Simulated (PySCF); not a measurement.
Gas-phase reaction: HCN + 5 C2H4 ⇌ (CH3)3N + 2 C4H6 (butadiene)

Method: PySCF energies plus ideal-gas RRHO corrections (1 bar). † marks an energy on the PBE0/def2-TZVP geometry and frequencies; other levels use their own. MP2 freezes the core. 6-31G* has spherical d functions here. All species are closed-shell singlets. B3LYP is the form with VWN-RPA correlation. MP2 isn't extrapolated to the basis-set limit.

| level | ΔH°(298 K), kJ |
|---|---|
| B3LYP/6-31G* | -227 |
| M06-2X/def2-TZVP† | ? |
| MP2/def2-SVP† | -221 |
| MP2/def2-TZVPP† | ? |
| PBE/def2-SVP | -282 |
| PBE/def2-TZVP† | -230 |
| PBE0/def2-QZVP† | ? |
| PBE0/def2-SVP† | ? |
| PBE0/def2-TZVP | -253 |
| ωB97X-V/def2-TZVP† | -230 |

Question: Complete the blanks.

Answer: 
- M06-2X/def2-TZVP†, ΔH°(298 K), kJ: -219
- MP2/def2-TZVPP†, ΔH°(298 K), kJ: -211
- PBE0/def2-QZVP†, ΔH°(298 K), kJ: -252
- PBE0/def2-SVP†, ΔH°(298 K), kJ: -299
